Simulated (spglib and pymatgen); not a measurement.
```cif
data_Ba12Ge10N4
_chemical_formula_sum 'Ba12 Ge10 N4'
_space_group_name_H-M_alt 'Pmmn :1'
_space_group_IT_number 59
_space_group_name_Hall 'P 2 2ab -1ab'
_cell_length_a 4.20063
_cell_length_b 19.01054
_cell_length_c 9.70090
_cell_angle_alpha 90.000
_cell_angle_beta 90.000
_cell_angle_gamma 90.000
loop_
_space_group_symop_operation_xyz
  'x, y, z'
  '-x, -y, z'
  'x+1/2, -y+1/2, -z'
  '-x+1/2, y+1/2, -z'
  '-x+1/2, -y+1/2, -z'
  'x+1/2, y+1/2, -z'
  '-x, y, z'
  'x, -y, z'
loop_
_atom_site_label
_atom_site_type_symbol
_atom_site_symmetry_multiplicity
_atom_site_Wyckoff_symbol
_atom_site_fract_x
_atom_site_fract_y
_atom_site_fract_z
_atom_site_occupancy
Ba1 Ba 2 a 0.00000 0.00000 0.75470 1
Ba2 Ba 4 e 0.00000 0.18340 0.11160 1
Ba3 Ba 4 e 0.00000 0.36020 0.53560 1
Ba4 Ba 2 b 0.50000 0.00000 0.15530 1
Ge1 Ge 4 e 0.00000 0.19260 0.74030 1
Ge2 Ge 4 e 0.00000 0.36740 0.15460 1
Ge3 Ge 2 a 0.00000 0.00000 0.40980 1
N1 N 4 e 0.00000 0.07990 0.29270 1
```

Task: Decompose the zone-centre vibrations into irreducible representations and say which are IR or Raman active.

Result: Point group mmm, 26 atoms in the primitive cell, 78 modes. Γ = 13Ag + 5B1g + 8B2g + 13B3g + 5Au + 13B1u + 13B2u + 8B3u. Acoustic: B1u + B2u + B3u. IR active: 12B1u + 12B2u + 7B3u. Raman active: 13Ag + 5B1g + 8B2g + 13B3g. Silent: 5Au. (Labels as in phonopy's character tables, standard setting.)

Task: Which tensor components does the point group allow?

Result: 
```
Quantity                                                                                Value
------------------------  -------------------------------------------------------------------
Point group                                                                               mmm
Centre of inversion                                                                       yes
Chiral (Sohncke) group                                                                     no
Spontaneous polarisation                                                            forbidden
Dielectric tensor                                       3 independent; non-zero ε11, ε22, ε33
Piezoelectric tensor                                                                 all zero
Elastic tensor            9 independent; non-zero C11, C12, C13, C22, C23, C33, C44, C55, C66
```

(Cartesian frame: a along x, b in the xy plane; Voigt indices.)

The structure is the DFT-relaxed one (GGA, GGA+U or r2SCAN) of Materials Project entry mp-601322. By spglib and pymatgen, symprec 0.01 Å.
